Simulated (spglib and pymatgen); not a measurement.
Space group Cmc2₁ (No. 36); a = 3.709 Å, b = 10.685 Å, c = 11.298 Å, α = 90.00°, β = 90.00°, γ = 90.00°

```
atom  site  symmetry       x       y       z
----  ----  --------  ------  ------  ------
Na      4a       m..  0.0000  0.4365  0.1276
Na      4a       m..  0.0000  0.1749  0.9064
Pd      4a       m..  0.0000  0.1355  0.2484
Se      4a       m..  0.0000  0.7223  0.1269
Se      4a       m..  0.0000  0.5472  0.3688
```

Question: List the spots of the zero-order Laue zone for the beam along [110].

Answer: one of each Friedel pair, out to 0.57 1/Å (kinematic intensities, thin crystal, no double diffraction; above 0.5 % of the strongest):

```csv
hkl,g (1/Å),d (Å),I (%)
002,0.177,5.649,54
1 -1 0,0.285,3.504,11
1 -1 1,0.299,3.347,0.7
1 -1 -1,0.299,3.347,0.7
1 -1 2,0.336,2.978,14
1 -1 -2,0.336,2.978,14
004,0.354,2.824,59
1 -1 3,0.390,2.565,99
1 -1 -3,0.390,2.565,99
1 -1 4,0.455,2.199,89
1 -1 -4,0.455,2.199,89
1 -1 5,0.527,1.899,45
1 -1 -5,0.527,1.899,45
006,0.531,1.883,24
2 -2 0,0.571,1.752,0.7
```

Coordinates from mp-1078751 of the Materials Project (computed, not measured). (spglib and pymatgen; tolerance 0.01 Å.)
